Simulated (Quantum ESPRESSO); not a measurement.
**KRb2ScCl6: field gradients at the nuclei**

```
CELL_PARAMETERS angstrom
      0.00000     5.48942     5.48942
      5.48942     0.00000     5.48942
      5.48942     5.48942     0.00000
ATOMIC_POSITIONS crystal
  K  0.50000 0.50000 0.50000
  Rb 0.75000 0.75000 0.75000
  Rb 0.25000 0.25000 0.25000
  Sc 0.00000 0.00000 0.00000
  Cl 0.77247 0.22753 0.22753
  Cl 0.22753 0.77247 0.77247
  Cl 0.22753 0.77247 0.22753
  Cl 0.77247 0.22753 0.77247
  Cl 0.22753 0.22753 0.77247
  Cl 0.77247 0.77247 0.22753
```
Geometry: a computed entry of the Materials Project; it was not checked against measured cells. It is KRb2ScCl6 in Fm-3m; whether this form has been observed was not checked. Stability against distortions was not tested. The run has no spin polarisation.

Computed: field gradients by a PBE PAW density (pw.x of a modified build of Quantum ESPRESSO, JTH datasets) with the all-electron reconstruction of Petrilli and co-workers, 25 Ha, k-mesh 4×4×4 through Γ.

```json
[
 {"site": "K (atom 1)", "site symmetry": "m-3m", "Vzz (a.u.)": "0", "η_Q": "–", "∣C_Q∣ (MHz)": "0 (³⁹K)"},
 {"site": "Rb (atoms 2, 3)", "site symmetry": "-43m", "Vzz (a.u.)": "0", "η_Q": "–", "∣C_Q∣ (MHz)": "0 (⁸⁵Rb)"},
 {"site": "Sc (atom 4)", "site symmetry": "m-3m", "Vzz (a.u.)": "0", "η_Q": "–", "∣C_Q∣ (MHz)": "0 (⁴⁵Sc)"},
 {"site": "Cl (atoms 5, 6, 7, 8, 9, 10)", "site symmetry": "4mm", "Vzz (a.u.)": "0.491", "η_Q": "0.00", "∣C_Q∣ (MHz)": "9.43 (³⁵Cl)"}
]
```

Quadrupole moments taken as inputs (sizes, barn, from the tables of PySCF and pymatgen): ³⁹K 0.0585, ⁸⁵Rb 0.276, ⁴⁵Sc 0.22, ³⁵Cl 0.0817.

Convention: |Vzz| is the largest principal value, η_Q = (Vxx − Vyy)/Vzz, |C_Q| = |eQVzz/h|. Cores are frozen. Against all-electron runs on small test molecules, this scheme's |Vzz| missed by −3 to −9 % on Cl.
